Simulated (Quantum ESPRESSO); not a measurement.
# Several settings converged on In (I4/mmm, 1 atom in the cell)

```
CELL_PARAMETERS angstrom
     -1.62987     1.62987     2.48243
      1.62987    -1.62987     2.48243
      1.62987     1.62987    -2.48243
ATOMIC_POSITIONS crystal
  In 0.00000 0.00000 0.00000
```

Base method: PBE, PSlibrary PAW (PBE) pseudopotentials (plane waves; Quantum ESPRESSO 7.5).

Base settings: ecutwfc = 50 Ry; ecutrho = 300 Ry; occupations = smearing; smearing = fermi-dirac; degauss = 0.0073499 Ry; potentials = {In: In.pbe-dn-kjpaw_psl.1.0.0.UPF}; K_POINTS = automatic 10 10 10 0 0 0; conv_thr = 1e-10 Ry; mixing_beta = 0.4.

The count of work is k-points × plane waves × bands × iterations; it is no time. 

**The k-point mesh at a smearing width of 0.3 eV**

In this ladder: degauss = 0.02205 Ry.

| K_POINTS | free energy less the last step's (meV/atom) | pressure (GPa) | count of work / last |
|---|---|---|---|
| automatic 5 5 5 0 0 0 | 13.85 | 0.90 | 0.011 |
| automatic 6 6 6 0 0 0 | -27.78 | -0.03 | 0.018 |
| automatic 7 7 7 0 0 0 | 1.95 | 0.18 | 0.024 |
| automatic 9 9 9 0 0 0 | 4.11 | 0.48 | 0.046 |
| automatic 11 11 11 0 0 0 | -0.06 | 0.36 | 0.077 |
| automatic 15 15 15 0 0 0 | 0.01 | 0.36 | 0.18 |
| automatic 23 23 23 0 0 0 | -0.02 | 0.36 | 0.57 |
| automatic 28 28 28 0 0 0 | 0.00 | 0.36 | 1.0 |

Coarsest K_POINTS that holds the free energy within 5 meV/atom of the last step, with all finer ones: automatic 7 7 7 0 0 0, at 0.024 of the last step's count of work; the step before is off by 28 meV/atom.

Coarsest K_POINTS that holds the pressure within 0.2 GPa of the last step, with all finer ones: automatic 7 7 7 0 0 0, at 0.024 of the last step's count of work; the step before is off by 0.39 GPa.

**The width of cold smearing**

In this ladder: smearing = marzari-vanderbilt; K_POINTS = automatic 16 16 16 0 0 0.

Narrow widths need finer meshes than wide ones, so the last steps can hold mesh noise.

```tsv
degauss	free energy less the last step's (meV/atom)
0.073499 Ry	-0.38
0.036749 Ry	1.00
0.02205 Ry	-0.16
0.0147 Ry	-0.15
0.0073499 Ry	0.06
0.0036749 Ry	0.00
```

Widest degauss that holds the free energy within 0.5 meV/atom of the last step, with all finer ones: 0.02205 Ry; the step before is off by 1.0 meV/atom.

On the base run: the starting cell has typed, rounded lattice constants, without a prior relaxation at this level. Its lattice was rescaled by up to half a per cent.
